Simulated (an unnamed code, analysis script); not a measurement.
**Free-standing triangular Fe monolayer, spacing 3.024 Å: E(q) by the generalised Bloch theorem**

Does a spiral lie below the collinear start of a free-standing triangular Fe monolayer, spacing 3.024 Å, and how stiff are the moments?

Main program and level: unnamed code; LDA, PAW set soft_1 (files made for PBE).

Most raw output is cut from this account.

## (1) Starting point

The cell holds 1 atom: 1 Fe. Its edges and angles: a = 3.024 Å, b = 3.024 Å, c = 14.000 Å, α = 90.0°, β = 90.0°, γ = 120.0°. An idealised lattice of chosen spacing, in vacuum. Vacuum lies along c.

## (2) Two spin channels first

The work starts on two spin channels, which tell the size of the moments.

Contents of input.yaml:

```yaml
crystal:
  lattice:
    - [3.024, 0.0, 0.0]
    - [-1.512, 2.618861, 0.0]
    - [0.0, 0.0, 14.0]
  atoms:
    - { symbol: Fe, position: [0.0, 0.0, 0.5], spin: 2.8 }
magnetization:
  spin_polarized: true
kpoints:
  mp_grid: { grid: [8, 8, 1] }
hamiltonian:
  xc: lda
  pseudopotentials: { kind: paw, paw: { folder: soft_1 }, xc_functional: pbe }
scf:
  occupations: { method: fermi_dirac, width: 0.05 }
  max_iter: 120
  convergence: { dr2_threshold: 1.0e-08 }
  lower_state_search: "off"
```

Started as:

```console
> dft run input.yaml --threads 4 --pin off --max-ram 8192MiB --backend cpu --events-out ev --progress --plain --runs-dir out
```

It took 1 s on 4 threads of Arm Neoverse V2, shared host; peak memory 0.35 GiB; 3 s of CPU time.

Spin moment in the atom's sphere by atom:

```csv
atom,spin moment in the atom's sphere (μB)
Fe1,3.16
```

The run ends ferromagnetic, with a net moment of 3.16 μB a cell. With one Fe atom carrying the moment, parallel order of its images is forced by the cell, not found.

## (3) Denser mesh

Levels at the Fermi energy are partly filled, so moments and energy differences can hang on the k-mesh, and the state is solved again on a denser one.

input.yaml, the sections that differ from step 2:

```yaml
crystal:
  lattice:
    - [3.024, 0.0, 0.0]
    - [-1.512, 2.618861, 0.0]
    - [0.0, 0.0, 14.0]
  atoms:
    - { symbol: Fe, position: [0.0, 0.0, 0.5], spin: 3.16 }
kpoints:
  mp_grid: { grid: [20, 20, 1] }
basis:
  ecutwfc: 420.0
checkpoint:
  read: start
  write: ck
  compress: false
  write_wavefunctions: false
  write_every: 100000
# magnetization, hamiltonian, scf: as in step 2
```

Run time: 1.7 s. Hardware: 4 threads; peak memory 0.44 GiB; 5.9 s of CPU time.

Spin moment in the atom's sphere by atom:

```csv
atom,spin moment in the atom's sphere (μB)
Fe1,3.24
```

The run ends ferromagnetic, with a net moment of 3.27 μB a cell, against 3.16 μB on the first mesh.

Each spiral starts from these moments, tilted 90° from the rotation axis z (a flat spiral); sizes are free, while the program holds flat spirals in their plane. Spin–orbit coupling is switched off, so the energy does not depend on how the axis lies in the crystal. The folder named start holds the saved collinear state, from which each run begins.

The runs on spinors take the mesh 24×24×1.

## (4) q = (0, 0, 0)

The reference is the same input at q = 0, so that basis and exchange-correlation form match those at other q. Every q is chosen so that q/2 is a mesh vector: every spiral then samples the k-points of q = 0, and much mesh noise cancels.

input.yaml, the sections that differ from step 3:

```yaml
crystal:
  lattice:
    - [3.024, 0.0, 0.0]
    - [-1.512, 2.618861, 0.0]
    - [0.0, 0.0, 14.0]
  atoms:
    - { symbol: Fe, position: [0.0, 0.0, 0.5], spin: 3.24, spin_axis: [1.0, 0.0, 0.0] }
kpoints:
  mp_grid: { grid: [24, 24, 1] }
magnetization:
  noncollinear: true
  spin_spiral: { q: [0.0, 0.0, 0.0] }
checkpoint:
  read: start
# hamiltonian, scf, basis: as in step 3
```

Started as:

```console
> dft run input.yaml --threads 1 --pin off --max-ram 2048MiB --backend cpu --events-out ev --progress --plain --runs-dir out
```

Run time: 17 s. Hardware: 1 thread; peak memory 0.6 GiB.

The largest moment is 3.24 μB, against 3.24 μB in the collinear run.

## (5) q = (0.083, 0.083, 0)

Only q changes. The cell stays that of the crystal, since the generalised Bloch theorem carries the rotation from cell to cell.

input.yaml: that of step 4 with these lines changed.

```diff
@@ -21,3 +21,3 @@
   noncollinear: true
-  spin_spiral: { q: [0.0, 0.0, 0.0] }
+  spin_spiral: { q: [0.08333333, 0.08333333, 0.0] }
 checkpoint:
```

Elapsed: 62 s, on 1 thread; peak memory 0.98 GiB.

The energy of the cell lies 12.9 meV above that at q = 0, and the largest moment is 3.24 μB against 3.24 μB.

## (6) q = (0.167, 0, 0)

input.yaml: that of step 5 with these lines changed.

```diff
@@ -21,3 +21,3 @@
   noncollinear: true
-  spin_spiral: { q: [0.08333333, 0.08333333, 0.0] }
+  spin_spiral: { q: [0.16666667, 0.0, 0.0] }
 checkpoint:
```

Wall time 60 s (1 thread); peak memory 0.98 GiB.

The energy of the cell lies 15.0 meV above that at q = 0, and the largest moment is 3.25 μB against 3.24 μB.

## (7) q = (0.333, 0, 0)

input.yaml: that of step 6 with these lines changed.

```diff
@@ -21,3 +21,3 @@
   noncollinear: true
-  spin_spiral: { q: [0.16666667, 0.0, 0.0] }
+  spin_spiral: { q: [0.33333333, 0.0, 0.0] }
 checkpoint:
```

Elapsed: 72 s, on 1 thread; peak memory 1 GiB.

The energy of the cell lies 88.6 meV above that at q = 0, and the largest moment is 3.24 μB against 3.24 μB.

## (8) q = (0.5, 0, 0)

input.yaml: that of step 7 with these lines changed.

```diff
@@ -21,3 +21,3 @@
   noncollinear: true
-  spin_spiral: { q: [0.33333333, 0.0, 0.0] }
+  spin_spiral: { q: [0.5, 0.0, 0.0] }
 checkpoint:
```

Wall time 84 s (1 thread); peak memory 1 GiB.

The energy of the cell lies 149 meV above that at q = 0, and the largest moment is 3.25 μB against 3.24 μB.

The other 3 runs of this kind were made alike; their results stand in the table below.

## (9) E(q)

```csv
q (reciprocal lattice),path length (1/Å),E(q) − E(0) (meV a magnetic atom),|m| Fe no. 1 (μB)
"(0, 0, 0)",0.000,0.00,3.24
"(0.167, 0, 0)",0.400,14.96,3.25
"(0.333, 0, 0)",0.800,88.57,3.24
"(0.5, 0, 0)",1.200,149.41,3.25
"(0.417, 0.167, 0)",1.546,165.57,3.27
"(0.333, 0.333, 0)",1.892,185.63,3.27
"(0.25, 0.25, 0)",2.238,146.28,3.26
"(0.083, 0.083, 0)",2.931,12.90,3.24
"(0, 0, 0)",3.277,0.00,3.24
```

With one magnetic atom a cell, ħω(q) = 4 [E(q) − E(0)] / (M sin²θ) gives frozen-magnon energies, M being the cell's moment at q = 0.

4 [E(q) - E(0)] / (M sin^2 theta), M the cell's moment at q = 0. Magnon branches along the path, in meV:

```csv
point,branch 1
Γ,0.0
M,182.9
K,227.3
Γ,0.0
```

## (10) Exchange couplings from E(q)

For rigid moments E(q) is a sum of cosines over neighbour shells, so a fit gives the couplings, and from them an ordering temperature.

E = −Σ J e·e over ordered pairs (each pair twice, J > 0 for parallel moments) is fitted to 7 points (copies by symmetry counted).

The fitted shells:

```csv
pair,distance (Å),neighbours a magnetic atom,J (meV)
Fe-Fe,3.024,6,22.14
Fe-Fe,5.238,6,-3.97
Fe-Fe,6.048,6,-2.076
Fe-Fe,8.001,12,0.2756
```

Numbers from this step:

```yaml
r_m_s_miss_of_the_fit: 0.8332 meV
ordering_temperature_mean_field: 772.8 K
wavevector_of_the_mean_field_order: 0, 0, 0 reciprocal lattice
```

## (11) What came out

```yaml
highest_frozen_magnon_on_the_path: 227 meV
lowest_point_of_the_path: q = 0
highest_point: 186 meV a magnetic atom
j_of_the_nearest_shell: 22.1 meV
mean_field_temperature: 773 K
```

In words: No spiral that was run lies below the ferromagnetic state at q = 0, and winding the moments costs up to 186 meV a magnetic atom. The moments change by at most 1 % from their size at q = 0, so they are nearly rigid. The fit misses by 0.45 % of the energy range, so the shells describe the path well, though few points can't fix distant couplings. In a sheet or chain isotropic couplings alone give no order above 0 K (Mermin and Wagner), so the mean-field number is only an energy scale. The temperatures are those of classical unit spins, and mean field runs high. The 8 spiral runs took 11 min of wall time, added up. Energies are free energies at a smearing of 0.05 eV, and with partly filled levels differences shift, at times strongly, as the smearing goes to zero. The cell was taken as built, with atoms unrelaxed. In doubt: the program's search for lower states was switched off, so a lower magnetic state than those reached may exist.

[Logs and program files are shortened in this print: banners, set-up blocks, solver, clock and traceback lines can be left out without a mark of their own.]

[Logs are printed without paths, hosts, clocks, repeated set-up lines and the standing remarks that a program may print on its own settings, such as how far it seeks lower states.]

[Hosts, paths, dates, database ids (printed as entryN), source tags and the programs' standing remarks are cut or masked in the printed files.]
